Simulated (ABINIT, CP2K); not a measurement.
An ABINIT input for a self-consistent single point of TiAu (P1, 2 atoms in the cell) (DFT, LDA (PW92), plane waves, PAW (JTH v2.0 LDA PAW)):

```
# TiAu, JTH v2.0 LDA PAW
pp_dirpath "./"
pseudos "Ti.LDA_PW-JTH.xml, Au.LDA_PW-JTH.xml"
acell 6.1962985791 6.1962985791 6.1962985791
rprim
         1.0000000000    0.0000000000    0.0000000000
         0.0000000000    1.0000000000    0.0000000000
         0.0000000000    0.0000000000    1.0000000000
natom 2
ntypat 2
znucl 22 79
typat 1 2
xcart
         3.1637680915    3.1262556999    3.1694748825
         6.1306797771    6.1681921687    6.1249729861
ecut 816 eV
pawecutdg 1633 eV
nsppol 2
spinat
      0 0 1
      0 0 0
occopt 3
tsmear 0.00367493
nband 17
kptopt 1
ngkpt 6 6 6
nshiftk 1
shiftk 0 0 0
nstep 100
tolvrs 1.0e-12
prtwf 0
prtden 0
enunit 1
```

**Question.** Give the CP2K input for the same structure, mesh, smearing and functional.

**Answer.** This is the input that was run; spellings and numerical settings could be chosen otherwise.

```
&GLOBAL
  PROJECT run
  RUN_TYPE ENERGY_FORCE
  PRINT_LEVEL MEDIUM
&END GLOBAL
&FORCE_EVAL
  METHOD Quickstep
  STRESS_TENSOR ANALYTICAL
  &DFT
    BASIS_SET_FILE_NAME BASIS_MOLOPT
    POTENTIAL_FILE_NAME GTH_POTENTIALS
    UKS T
    MULTIPLICITY 2
    &QS
      METHOD GPW
      EPS_DEFAULT 1E-10
    &END QS
    &MGRID
      CUTOFF 600
      REL_CUTOFF 50
      NGRIDS 5
    &END MGRID
    &SCF
      SCF_GUESS ATOMIC
      EPS_SCF 1E-7
      MAX_SCF 100
      ADDED_MOS 5 5
      &DIAGONALIZATION
        ALGORITHM STANDARD
      &END DIAGONALIZATION
      &MIXING
        METHOD BROYDEN_MIXING
        ALPHA 0.2
        NBUFFER 10
      &END MIXING
      &SMEAR ON
        METHOD FERMI_DIRAC
        ELECTRONIC_TEMPERATURE [K] 1160.45
      &END SMEAR
    &END SCF
    &KPOINTS
      SCHEME MONKHORST-PACK 6 6 6
      GAMMA_CENTERED T
    &END KPOINTS
    &XC
      &XC_FUNCTIONAL PADE
      &END XC_FUNCTIONAL
    &END XC
    &PRINT
      &MO
        EIGENVALUES T
        OCCUPATION_NUMBERS T
        NDIGITS 8
        FILENAME mo
        &EACH
          QS_SCF 0
        &END EACH
        ADD_LAST NUMERIC
      &END MO
      &MULLIKEN ON
      &END MULLIKEN
    &END PRINT
  &END DFT
  &SUBSYS
    &CELL
      A 3.27894000 0.00000000 0.00000000
      B 0.00000000 3.27894000 0.00000000
      C 0.00000000 0.00000000 3.27894000
      PERIODIC XYZ
    &END CELL
    &COORD
      SCALED
      Ti       0.51059000     0.50453600     0.51151100
      Au      -0.01059000    -0.00453600    -0.01151100
    &END COORD
    &KIND Ti
      BASIS_SET DZVP-MOLOPT-SR-GTH-q12
      POTENTIAL GTH-PADE-q12
      MAGNETIZATION 1
    &END KIND
    &KIND Au
      BASIS_SET DZVP-MOLOPT-SR-GTH-q11
      POTENTIAL GTH-PADE-q11
    &END KIND
  &END SUBSYS
  &PRINT
    &FORCES ON
    &END FORCES
    &STRESS_TENSOR ON
    &END STRESS_TENSOR
  &END PRINT
&END FORCE_EVAL
```

Basis settings and potentials, where a program has them, do not carry over. This input uses DFT LDA (Pade form), GPW, DZVP-MOLOPT-SR-GTH basis, GTH-PADE potentials (GTH_POTENTIALS). LDA parametrisations can differ slightly between programs.

The starting cell comes from a database of computed structures (which also holds hypothetical and non-ambient phases and stackings), without a prior relaxation at this level. Its atoms were displaced at random from the sites of space group no. 221.
